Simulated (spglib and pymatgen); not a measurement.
A powder of ErZn5 is hexagonal.

Simulated powder pattern, Cu Kα, λ = 1.54184 Å (kinematic, ideal powder, no thermal factors, no anomalous dispersion; the 18 strongest lines at most, above 1 %, up to 2θ = 90°):

| 2θ (°) | I/Imax (%) |
|---|---|
| 21.29 | 5.3 |
| 29.17 | 47 |
| 34.48 | 31 |
| 40.02 | 35 |
| 40.88 | 100 |
| 43.37 | 26 |
| 45.77 | 6.4 |
| 56.55 | 15 |
| 58.54 | 14 |
| 60.48 | 20 |
| 61.77 | 5.8 |
| 66.13 | 23 |
| 70.91 | 3.9 |
| 72.70 | 16 |
| 77.88 | 14 |
| 78.47 | 5.7 |
| 80.18 | 5.6 |
| 88.61 | 19 |

Q: Index the lines and give the lattice centring and cell parameters.

A: Centring P, a = b = 5.2025 Å, c = 4.1726 Å, α = β = 90.00°, γ = 120.00°. Lines: 21.29° (0001), 29.17° (1 0 -1 1), 34.48° (1 1 -2 0), 40.02° (2 0 -2 0), 40.88° (1 1 -2 1), 43.37° (0002), 45.77° (2 0 -2 1), 56.55° (1 1 -2 2), 58.54° (2 1 -3 1), 60.48° (2 0 -2 2), 61.77° (3 0 -3 0), 66.13° (3 0 -3 1), 70.91° (1 0 -1 3), 72.70° (2 2 -4 0), 77.88° (1 1 -2 3), 78.47° (3 0 -3 2), 80.18° (3 1 -4 1), 88.61° (2 2 -4 2). The structure behind the pattern has space group P6/mmm (No. 191); the lines alone need not fix it.

Coordinates from mp-569927 of the Materials Project (computed, not measured). Analysis: spglib and pymatgen, 0.01 Å.
